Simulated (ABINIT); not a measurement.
**Worked example: self-consistent single point of PbF₂ (Fm-3m, 3 atoms in the cell) in ABINIT**

Method of the run: PBE, norm-conserving pseudopotentials (PseudoDojo nc-sr-05 PBE standard) (plane waves; ABINIT).

This input was run:

```
# PbF2, PseudoDojo nc-sr-05 PBE standard
pp_dirpath "./"
pseudos "Pb.upf, F.upf"
acell 7.9066334208 7.9066334208 7.9066334208
rprim
         0.0000000000    0.7071067812    0.7071067812
         0.7071067812    0.0000000000    0.7071067812
         0.7071067812    0.7071067812   -0.0000000000
natom 3
ntypat 2
znucl 82 9
typat 1 2 2
xred
         0.0000000000    0.0000000000    0.0000000000
         0.7500000000    0.7500000000    0.7500000000
         0.2500000000    0.2500000000    0.2500000000
ecut 84 Ry
occopt 1
nband 16
kptopt 1
ngkpt 10 10 10
nshiftk 1
shiftk 0 0 0
nstep 100
tolvrs 1.0e-10
diemac 12
prtwf 0
prtden 0
enunit 2
```

Output, abridged:

```
 Symmetries : space group Fm -3 m (#225); Bravais cF (face-center cubic)

 -outvars: echo values of preprocessed input variables --------
            acell      7.9066334208E+00  7.9066334208E+00  7.9066334208E+00 Bohr
           diemac      1.20000000E+01
             ecut      4.20000000E+01 Hartree
           enunit           2
              ixc     -101130
         kptrlatt       10    0    0      0   10    0      0    0   10
          kptrlen      7.90663342E+01
            natom           3
            nband          16
            ngfft          48      48      48
             nkpt          47
            nstep         100
             nsym          48
           ntypat           2
            rprim      0.0000000000E+00  7.0710678120E-01  7.0710678120E-01
                       7.0710678120E-01  0.0000000000E+00  7.0710678120E-01
                       7.0710678120E-01  7.0710678120E-01 -0.0000000000E+00
          spgroup         225
           tolvrs      1.00000000E-10
            typat      1  2  2
             xred      0.0000000000E+00  0.0000000000E+00  0.0000000000E+00
                       7.5000000000E-01  7.5000000000E-01  7.5000000000E-01
                       2.5000000000E-01  2.5000000000E-01  2.5000000000E-01
            znucl       82.00000    9.00000

== DATASET  1 ==================================================================

 Real(R)+Recip(G) space primitive vectors, cartesian coordinates (Bohr,Bohr^-1):
 R(1)=  0.0000000  5.5908341  5.5908341  G(1)= -0.0894321  0.0894321  0.0894321
 R(2)=  5.5908341  0.0000000  5.5908341  G(2)=  0.0894321 -0.0894321  0.0894321
 R(3)=  5.5908341  5.5908341  0.0000000  G(3)=  0.0894321  0.0894321 -0.0894321
 Unit cell volume ucvol=  3.4951017E+02 bohr^3
 Angles (23,13,12)=  6.00000000E+01  6.00000000E+01  6.00000000E+01 degrees

 getcut: wavevector=  0.0000  0.0000  0.0000  ngfft=  48  48  48
         ecut(hartree)=     42.000   => boxcut(ratio)=   2.08094

12 -101130 3 -1 1692                          pspcod,pspxc,lmax,lloc,mmax
     nproj     3     2     2     1

12 -101130 2 -1 832                           pspcod,pspxc,lmax,lloc,mmax
     nproj     2     2     1     0

   1.29957950E+03                                ecore*ucvol(ha*bohr**3)

_setup2: Arith. and geom. avg. npw (full set) are    4544.811    4544.793

--- !BeginCycle
solver: {iscf: 7, nstep: 100, nline: 4, wfoptalg: 0, }
tolerances: {tolvrs: 1.00E-10, }
...

     iter   Etot(hartree)      deltaE(h)  residm     vres2
 ETOT  1  -118.41712666728    -1.184E+02 4.707E-01 7.194E+01
 ETOT  2  -119.24851657107    -8.314E-01 2.579E-02 2.126E+02
 ETOT  3  -119.17235321361     7.616E-02 5.735E-03 6.029E+02
 ETOT  4  -119.27019547907    -9.784E-02 2.400E-03 7.734E+01
 ETOT  5  -119.28611256058    -1.592E-02 9.767E-03 1.588E-01
 ETOT  6  -119.28584400705     2.686E-04 1.694E-03 1.657E+00
   [... 2 lines left out ...]
 ETOT  9  -119.28616672860    -1.406E-07 1.053E-03 1.740E-05
 ETOT 10  -119.28616673284    -4.247E-09 1.876E-04 3.921E-07
 ETOT 11  -119.28616673296    -1.178E-10 2.438E-04 2.228E-09
 ETOT 12  -119.28616673296     3.922E-12 1.919E-04 6.414E-10
 ETOT 13  -119.28616673296     2.231E-12 2.558E-04 5.417E-11

 At SCF step   13       vres2   =  5.42E-11 < tolvrs=  1.00E-10 =>converged.

 Cartesian components of stress tensor (hartree/bohr^3)
  sigma(1 1)= -9.72212912E-05  sigma(3 2)=  0.00000000E+00
  sigma(2 2)= -9.72212912E-05  sigma(3 1)=  0.00000000E+00
  sigma(3 3)= -9.72212912E-05  sigma(2 1)=  0.00000000E+00

 ----iterations are completed or convergence reached----

 reduced coordinates (array xred) for    3 atoms
       0.000000000000      0.000000000000      0.000000000000
       0.750000000000      0.750000000000      0.750000000000
       0.250000000000      0.250000000000      0.250000000000
 cartesian forces (eV/Angstrom) at end:
    1      0.00000000000000    -0.00000000000000    -0.00000000000000
    2     -0.00000000000000     0.00000000000000     0.00000000000000
    3      0.00000000000000    -0.00000000000000    -0.00000000000000
 frms,max,avg= 1.6162892E-27 3.7148671E-27   0.000E+00  0.000E+00  0.000E+00 e/A
 length scales=  7.906633420800  7.906633420800  7.906633420800 bohr
              =  4.184010202963  4.184010202963  4.184010202963 angstroms
 Fermi (or HOMO) energy (hartree) =   0.06387   Average Vxc (hartree)=  -0.35408
 Eigenvalues (hartree) for nkpt=  47  k points:
 kpt#   1, nband= 16, wtk=  0.00100, kpt=  0.0000  0.0000  0.0000 (reduced coord)
  -0.71036   -0.68723   -0.46415   -0.46415   -0.46415   -0.46204   -0.46204   -0.10599
  -0.02766   -0.02766   -0.02766   -0.00961   -0.00961   -0.00961    0.31374    0.31374
 prteigrs : prtvol=0 or 1, do not print more k-points.

 Fermi (or HOMO) energy (eV) =   1.73807   Average Vxc (eV)=  -9.63508
 Eigenvalues (   eV  ) for nkpt=  47  k points:
 kpt#   1, nband= 16, wtk=  0.00100, kpt=  0.0000  0.0000  0.0000 (reduced coord)
 -19.33001  -18.70057  -12.63018  -12.63018  -12.63018  -12.57268  -12.57268   -2.88424
  -0.75275   -0.75275   -0.75275   -0.26138   -0.26138   -0.26138    8.53720    8.53720
 prteigrs : prtvol=0 or 1, do not print more k-points.

--- !EnergyTerms
comment             : Components of total free energy in Hartree
kinetic             :  6.69972158585348E+01
hartree             :  2.91552566638339E+01
xc                  : -3.06155877410384E+01
Ewald energy        : -7.91072556653888E+01
psp_core            :  3.71828810588653E+00
local_psp           : -9.39798971634632E+01
non_local_psp       : -1.54541867913211E+01
total_energy        : -1.19286166732956E+02
total_energy_eV     : -3.24594167215843E+03
band_energy         : -7.87531370930730E+00
...

-Cartesian components of stress tensor (GPa)         [Pressure=  2.8603E+00 GPa]
- sigma(1 1)= -2.86034866E+00  sigma(3 2)=  0.00000000E+00
- sigma(2 2)= -2.86034866E+00  sigma(3 1)=  0.00000000E+00
- sigma(3 3)= -2.86034866E+00  sigma(2 1)=  0.00000000E+00

 Calculation completed.
```

The run converged in 13 iterations.

The starting cell comes from a database of computed structures (which also holds hypothetical and non-ambient phases and stackings), without a prior relaxation at this level. Its lattice was rescaled by a random factor within 2.5 % of one.

Cost on one core of a shared machine: roughly 3 min.
